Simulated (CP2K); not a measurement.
Two runs for the C K edge of phenylacetylene. Run A: CP2K XAS_TDP, all-electron GAPW, PBEh(45%), aug-cc-pVDZ, TDA, no relativity. Run B differs in one setting.

First lines with a strength over 0.0015. A:

| atom | energy (eV) | states | strength, one atom |
| --- | --- | --- | --- |
| C1 (bonded to C and H) | 281.50 | 1 | 0.0413 |
|  | 282.16 | 1 | 0.0482 |
|  | 284.34 | 1 | 0.0052 |
|  | 284.96 | 1 | 0.0052 |
|  | 285.36 | 1 | 0.0029 |
| C2 (bonded to 2 C) | 281.81 | 1 | 0.0315 |
|  | 282.20 | 1 | 0.0531 |
|  | 284.82 | 1 | 0.0254 |
|  | 286.54 | 1 | 0.0020 |
|  | 287.78 | 1 | 0.0019 |
| C3 (bonded to 3 C) | 281.81 | 1 | 0.0445 |
|  | 285.54 | 1 | 0.0018 |
|  | 286.28 | 1 | 0.0108 |
|  | 286.71 | 1 | 0.0019 |
|  | 287.92 | 1 | 0.0028 |
| C4 (bonded to 2 C and H), 2 alike | 281.22 | 1 | 0.0520 |
|  | 284.58 | 1 | 0.0108 |
|  | 285.50 | 1 | 0.0038 |
|  | 285.80 | 1 | 0.0018 |
|  | 286.11 | 1 | 0.0028 |
| C5 (bonded to 2 C and H), 2 alike | 281.42 | 1 | 0.0520 |
|  | 284.34 | 1 | 0.0111 |
|  | 285.42 | 1 | 0.0015 |
|  | 286.05 | 2 | 0.0064 |
|  | 286.52 | 1 | 0.0030 |
| C6 (bonded to 2 C and H) | 281.21 | 1 | 0.0507 |
|  | 284.35 | 1 | 0.0109 |
|  | 285.54 | 1 | 0.0029 |
|  | 286.07 | 1 | 0.0060 |
|  | 286.14 | 1 | 0.0016 |

B:

| atom | energy (eV) | states | strength, one atom |
| --- | --- | --- | --- |
| C1 (bonded to C and H) | 287.36 | 1 | 0.0405 |
|  | 288.02 | 1 | 0.0473 |
|  | 290.20 | 1 | 0.0051 |
|  | 290.82 | 1 | 0.0051 |
|  | 291.22 | 1 | 0.0029 |
| C2 (bonded to 2 C) | 287.59 | 1 | 0.0309 |
|  | 287.99 | 1 | 0.0521 |
|  | 290.60 | 1 | 0.0249 |
|  | 292.32 | 1 | 0.0020 |
|  | 293.57 | 1 | 0.0019 |
| C3 (bonded to 3 C) | 287.24 | 1 | 0.0436 |
|  | 290.97 | 1 | 0.0017 |
|  | 291.71 | 1 | 0.0106 |
|  | 292.15 | 1 | 0.0019 |
|  | 293.36 | 1 | 0.0027 |
| C4 (bonded to 2 C and H), 2 alike | 286.94 | 1 | 0.0510 |
|  | 290.29 | 1 | 0.0106 |
|  | 291.22 | 1 | 0.0038 |
|  | 291.52 | 1 | 0.0017 |
|  | 291.82 | 1 | 0.0028 |
| C5 (bonded to 2 C and H), 2 alike | 287.20 | 1 | 0.0509 |
|  | 290.11 | 1 | 0.0109 |
|  | 291.19 | 1 | 0.0015 |
|  | 291.82 | 2 | 0.0063 |
|  | 292.29 | 1 | 0.0030 |
| C6 (bonded to 2 C and H) | 286.89 | 1 | 0.0497 |
|  | 290.03 | 1 | 0.0107 |
|  | 291.22 | 1 | 0.0029 |
|  | 291.75 | 1 | 0.0059 |
|  | 291.83 | 1 | 0.0016 |

Which was it: the basis, GW2X switched on, scalar relativity switched on, the functional?

GW2X switched on. GW2X shifts an atom's lines together and keeps their spacings. Against PBEh(45%) in aug-cc-pVDZ, the leading lines move by +5.86 eV (C1, to 287.36), +5.78 eV (C2, to 287.59), +5.43 eV (C3, to 287.24), +5.72 eV (C4, to 286.94), +5.78 eV (C5, to 287.20) and +5.68 eV (C6, to 286.89).

Measured cost of this study's runs, whether or not they are used above (CP2K, core-level spectrum, PBEh(45%), all-electron, C8H6, 14 atoms, basis aug-cc-pVDZ): 2 runs, 56 s to 2.2 min each, on 2 threads of Arm Neoverse V2, shared host.

[Hosts, paths, dates, database ids (printed as entryN), source tags and the programs' standing remarks are cut or masked in the printed files.]
